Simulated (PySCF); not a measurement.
Gas-phase reaction: CH2FCF3 + 2 CH4 + CF → 5 CH2F

Method: PySCF energies plus ideal-gas RRHO corrections (1 bar). † marks an energy on the PBE0/def2-TZVP geometry and frequencies. Open shells (unrestricted): CF (multiplicity 2), CH2F (multiplicity 2); the rest are closed-shell singlets. Spin-orbit splitting is ignored; it lowers the true energy and changes the entropy of CF. B3LYP is the form with VWN-RPA correlation. CH2F: computed as isolated molecules; such fragments, hydroxides, amides, oligomers or adducts are transient or little studied in the gas.

BLYP/def2-TZVP† gives ΔH°(298 K) = 580 kJ.

### Question
What do ωB97M-V/def2-TZVP†, LDA/def2-TZVP†, B3LYP/def2-TZVP† give?

### Answer
ωB97M-V/def2-TZVP†: 668 kJ; LDA/def2-TZVP†: 714 kJ; B3LYP/def2-TZVP†: 595 kJ. For scale, ΔH°(298 K) is 580 kJ at this level, 668 kJ at ωB97M-V/def2-TZVP†, and runs from 463 to 714 kJ over the 20 levels computed.
